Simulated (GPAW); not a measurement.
# Collinear magnetic orders of 1 ML Co on Mo(110), 3 substrate layers with GPAW, part 2 of 2

A self-consistent run ends on one state, which hangs on the start. Several orders of 1 ML Co on Mo(110), 3 substrate layers are started in GPAW and their energies compared.

GPAW 26.7.0; PBE; plane waves with GPAW's PAW setups, scalar-relativistic.

So far, largest spin moment in the augmentation sphere (μB): step 2 (run 1 (ferro +)) 1.81; step 3 (order 2, typed as antiferro q=(0,1/2,0) +-) 1.67.

**4. Start 3: antiferro q=(1/2,1/2,0) +-**

Reversing part of the moments tests the sign of the couplings between them.

The cell is doubled to 8 atoms to hold this order. Its mesh is chosen so that both cells sample the same points.

order3.py

```python
import json
import numpy as np
from ase import Atoms
from ase.parallel import paropen, parprint
from gpaw import GPAW

atoms = Atoms(['Mo', 'Mo', 'Mo', 'Mo', 'Mo', 'Mo', 'Co', 'Co'],
    cell=[[3.14683, -4.45029, 0.0],
         [3.14683, 0.0, 0.0],
         [0.0, 0.0, 20.535987]],
    scaled_positions=[[0.0, 0.0, 0.340865],
         [0.5, 0.0, 0.340865],
         [0.0, 0.5, 0.449218],
         [0.5, 0.5, 0.449218],
         [0.0, 0.0, 0.557572],
         [0.5, 0.0, 0.557572],
         [0.0, 0.5, 0.659135],
         [0.5, 0.5, 0.659135]],
    pbc=True,
    magmoms=[0.0, 0.0, 0.0, 0.0, 0.0, 0.0, 2.0, -2.0])
atoms.calc = GPAW(mode={'name': 'pw', 'ecut': 500},
    xc='PBE',
    kpts={'size': (7, 14, 1), 'gamma': True},
    occupations={'name': 'fermi-dirac', 'width': 0.05},
    convergence={'density': 1e-05, 'energy': 1e-05},
    maxiter=250,
    symmetry={'tolerance': 1e-4},
    txt='order3.txt')
e = atoms.get_potential_energy(force_consistent=True)
res = {'free_energy': e, 'energy_sigma0': atoms.get_potential_energy(), 'fermi_energy': atoms.calc.get_fermi_level()}
res['moments'] = atoms.get_magnetic_moments().tolist()
res['total'] = atoms.get_magnetic_moment()
parprint('site moments (muB):', np.round(res['moments'], 3))
parprint(f"total moment: {res['total']:.3f} muB")
parprint(f'free energy: {e:.6f} eV')
atoms.calc.write('order3.gpw')
with paropen('results.json', 'w') as f:
    json.dump(res, f)
```

The run is started by

```bash
$ OMP_NUM_THREADS=1 mpirun -n 4 gpaw python order3.py > order3.log
```

Numbers of over 12 decimals in the logs are rounded to 6 here.

What it wrote:

```text
site moments (muB): [-0.148  0.148  0.03  -0.03   0.018 -0.018  1.537 -1.537]
total moment: -0.000 muB
free energy: -78.433151 eV

--- order3.txt ---
Input parameters:
  mode=PW(ecut=500),
  convergence={'density': 1e-05, 'energy': 1e-05},
  kpts=MonkhorstPack(size=(7, 14, 1), gamma=True),
  maxiter=250,
  occupations=Occupations(name='fermi-dirac', width=0.05),
  symmetry=Symmetry(tolerance=0.0001),
[...]
|         44 |         1.506 |     1.000 |         1.505 |     1.000 |
[...]
|         54 |         3.684 |     0.000 |         3.684 |     0.000 |
|         55 |         3.747 |     0.000 |         3.747 |     0.000 |
|         56 |         3.937 |     0.000 |         3.937 |     0.000 |
|        ... |               |           |               |           |
|         65 |         5.176 |     0.000 |         5.176 |     0.000 |

No gap
No difference between direct/indirect transitions

[key lines of the parts left out:]
Free energy:     -78.433151
Converged in 39 steps
dipole moment: (-90.779441, 61.850189, 0.047394)  # |e|*Ang
Fermi level: 2.612
```

Elapsed: 19 min, on 4 MPI ranks of Arm Neoverse V1, shared host; peak memory 2.1 GiB.

Spin moment in the augmentation sphere by atom:

```
atom  spin moment in the augmentation sphere (μB)
 Mo1                                        -0.15
 Mo2                                         0.15
 Mo3                                         0.03
 Mo4                                        -0.03
 Mo5                                         0.02
 Mo6                                        -0.02
 Co7                                         1.54
 Co8                                        -1.54
```

Read from the output:

| Quantity | Value |
| --- | --- |
| magnetization | 0 μB |
| final state | antiferromagnetic |

It lies 88.9 meV a seeded atom over the first start, and its largest moment is 1.54 μB against 1.81 μB.

**5. Start 4: no spin polarisation**

This run holds no moments, which gives a state to set the others against.

nospin.py

```python
import json
import numpy as np
from ase import Atoms
from ase.parallel import paropen, parprint
from gpaw import GPAW

atoms = Atoms(['Mo', 'Mo', 'Mo', 'Co'],
    cell=[[1.573415, -2.225145, 0.0],
         [1.573415, 2.225145, 0.0],
         [0.0, 0.0, 20.535987]],
    scaled_positions=[[0.0, 0.0, 0.340865],
         [0.5, 0.5, 0.449218],
         [0.0, 0.0, 0.557572],
         [0.5, 0.5, 0.659135]],
    pbc=True)
atoms.calc = GPAW(mode={'name': 'pw', 'ecut': 500},
    xc='PBE',
    kpts={'size': (14, 14, 1), 'gamma': True},
    occupations={'name': 'fermi-dirac', 'width': 0.05},
    convergence={'density': 1e-05, 'energy': 1e-05},
    maxiter=250,
    symmetry={'tolerance': 1e-4},
    txt='nospin.txt')
e = atoms.get_potential_energy(force_consistent=True)
res = {'free_energy': e, 'energy_sigma0': atoms.get_potential_energy(), 'fermi_energy': atoms.calc.get_fermi_level()}
parprint(f'free energy: {e:.6f} eV')
atoms.calc.write('nospin.gpw')
with paropen('results.json', 'w') as f:
    json.dump(res, f)
```

The run is started by

```bash
$ OMP_NUM_THREADS=1 mpirun -n 4 gpaw python nospin.py > nospin.log
```

What it wrote:

```text
free energy: -39.061861 eV

--- nospin.txt ---
Input parameters:
  mode=PW(ecut=500),
  convergence={'density': 1e-05, 'energy': 1e-05},
  kpts=MonkhorstPack(size=(14, 14, 1), gamma=True),
  maxiter=250,
  occupations=Occupations(name='fermi-dirac', width=0.05),
  symmetry=Symmetry(tolerance=0.0001),
  xc=XC(name='PBE')

Diagonalizing LCAO Hamiltonian
Converting LCAO to pw mode

           Co

       Mo

           Mo

[...]
|          0 |       -58.815 |     2.000 |
|        ... |               |           |
|         19 |         1.150 |     2.000 |
|         20 |         1.317 |     2.000 |
|         21 |         1.322 |     2.000 |
|         22 |         1.472 |     2.000 |
[...]
|         31 |         4.116 |     0.000 |
|         32 |         4.235 |     0.000 |
|         33 |         4.237 |     0.000 |
|         34 |         4.500 |     0.000 |

No gap
No difference between direct/indirect transitions

[key lines of the parts left out:]
Free energy:     -39.061861
Converged in 21 steps
dipole moment: (-23.527817, -0.000000, 0.014528)  # |e|*Ang
Fermi level: 2.559
```

It took 68 s on 4 MPI ranks; peak memory 0.93 GiB; 4.5 min of CPU time.

Numbers from this step:

```yaml
final_state: non-magnetic (no spin polarisation)
```

It lies 244 meV a seeded atom over the first start.

**6. Ranking**

These are free energies at a smearing of 0.05 eV, so its entropy term is in the differences. They are divided by the number of seeded atoms, so that cells of unlike size compare. Wavevectors q in the names are fractions of the reciprocal vectors of the first run's cell.

Orders:

```csv
start,final state,typed order kept,energy over the lowest (meV a seeded atom),largest site moment (μB),net moment (μB a primitive cell),mesh matched,CPU time (s)
ferro +,ferromagnetic,yes,0,1.812,1.956,yes,649.5
"antiferro q=(0,1/2,0) +-",antiferromagnetic,yes,52.38,1.67,0,yes,2629
"antiferro q=(1/2,1/2,0) +-",antiferromagnetic,yes,88.95,1.537,0,yes,4609
no spin polarisation,non-magnetic,-,243.7,0,0,yes,271.2
```

**7. What came out**

```yaml
lowest_state_found: ferromagnetic (typed ferro +)
largest_site_moment: 1.81 μB
next_state: antiferromagnetic, 52.4 meV a seeded atom higher
energy_gained_by_spin_polarisation: 244 meV a seeded atom
```

What this shows: The lowest state found is ferromagnetic, reached from the start ferro +, with moments up to 1.81 μB. The next state costs 52 meV a seeded atom. Only 4 starts are shown; other collinear patterns, canted and longer-period orders are not.

[Logs and program files are shortened in this print: banners, set-up blocks, solver, clock and traceback lines can be left out without a mark of their own.]

[Logs are printed without paths, hosts, clocks, repeated set-up lines and the standing remarks that a program may print on its own settings, such as how far it seeks lower states.]

[Hosts, paths, dates, database ids (printed as entryN), source tags and the programs' standing remarks are cut or masked in the printed files.]

[Where a cell is said to come from a database of computed structures, the database is the Materials Project.]
